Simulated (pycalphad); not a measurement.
Computed with pycalphad from the COST 507 light-alloy database (1999), at 1 atm. No gas phase is included, though pure Zn would boil below 952 °C. The data set is of 1999 and partly superseded. Amounts are mole fractions of atoms.

Question: Give the equilibrium state of Cu-28.6Zn (at.%) at 952 °C.

Answer: liquid, fraction 0.933, with 28.9 Zn at.%; fcc, fraction 0.067, with 24.1 Zn at.%.
